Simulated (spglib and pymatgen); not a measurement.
## Sm₂InNi₂ in Cmmm

Space group Cmmm (No. 65); a = 3.907 Å, b = 14.364 Å, c = 3.787 Å, α = β = γ = 90.00°

| atom | site | symmetry | x | y | z |
|---|---|---|---|---|---|
| Sm | 4j | m2m | 0.5000 | 0.1366 | 0.5000 |
| In | 2a | mmm | 0.0000 | 0.0000 | 0.0000 |
| Ni | 4i | m2m | 0.0000 | 0.2011 | 0.0000 |

**Question.** Generate every atomic position in the conventional cell.

**Answer.** 10 atoms, in fractional coordinates:

| atom | x | y | z |
|---|---|---|---|
| Sm | 0.0000 | 0.3634 | 0.5000 |
| Sm | 0.0000 | 0.6366 | 0.5000 |
| Sm | 0.5000 | 0.1366 | 0.5000 |
| Sm | 0.5000 | 0.8634 | 0.5000 |
| In | 0.0000 | 0.0000 | 0.0000 |
| In | 0.5000 | 0.5000 | 0.0000 |
| Ni | 0.0000 | 0.2011 | 0.0000 |
| Ni | 0.0000 | 0.7989 | 0.0000 |
| Ni | 0.5000 | 0.2989 | 0.0000 |
| Ni | 0.5000 | 0.7011 | 0.0000 |

The structure is the DFT-relaxed one (GGA, GGA+U or r2SCAN) of Materials Project entry mp-1070631. (spglib and pymatgen; tolerance 0.01 Å.)
